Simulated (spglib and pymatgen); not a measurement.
# Rb$_{2}$Pd(IBr$_{2}$)$_{2}$: a form to analyse

An unreduced description of a crystal follows.

```
Rb2Pd(IBr2)2
1.0
    0.00000     8.53098    -9.01909
   -4.26549    12.79647    -4.50954
    0.00000     8.53098     0.00000
Br I Pd Rb
4 2 1 2
Direct
  0.10772   0.44873   0.91119
  0.51914   0.62589   0.14545
  0.10772   0.44873   0.32261
  0.51914   0.62589   0.73403
  0.65323   0.03731   0.18852
  0.97363   0.03731   0.86812
  0.31343   0.03731   0.52832
  0.56343   0.03731   0.77832
  0.06343   0.03731   0.27832
```

### Question
Determine the space group and list the independent atoms.

### Answer
Tetragonal, point group 4/mmm, Pearson symbol tI18; the primitive cell holds 9 atoms. Sites, in one of the equivalent choices of origin:

Space group I4/mmm (No. 139); a = 8.5310 Å, b = 8.5310 Å, c = 9.0191 Å, α = 90.00°, β = 90.00°, γ = 90.00°

```json
[
 {"atom": "Rb", "site": "4d", "symmetry": "-4m2", "x": "0.0000", "y": "0.5000", "z": "0.2500"},
 {"atom": "Pd", "site": "2a", "symmetry": "4/mmm", "x": "0.0000", "y": "0.0000", "z": "0.0000"},
 {"atom": "I", "site": "4e", "symmetry": "4mm", "x": "0.0000", "y": "0.0000", "z": "0.3398"},
 {"atom": "Br", "site": "8h", "symmetry": "m.2m", "x": "0.2057", "y": "0.2057", "z": "0.0000"}
]
```

Coordinates from mp-567948 of the Materials Project (computed, not measured). Analysis: spglib and pymatgen, 0.01 Å.
